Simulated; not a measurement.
Species: H$_{4}$GaSi, SMILES `[SiH3][GaH]` (charge 0, multiplicity 2).

### Question
Give a relaxed geometry from r2SCAN-D4/def2-TZVP.

### Answer
the end point of this relaxation (outside a Z-matrix the atoms follow the SMILES, hydrogens last).
Z-matrix (Å, degrees):
```
Si
H 1 1.4869
H 1 1.4908 2 108.14
H 1 1.4913 2 107.56 3 -116.37
Ga 1 2.4330 2 110.59 4 -116.08
H 5 1.5891 1 122.98 2 -147.89
```
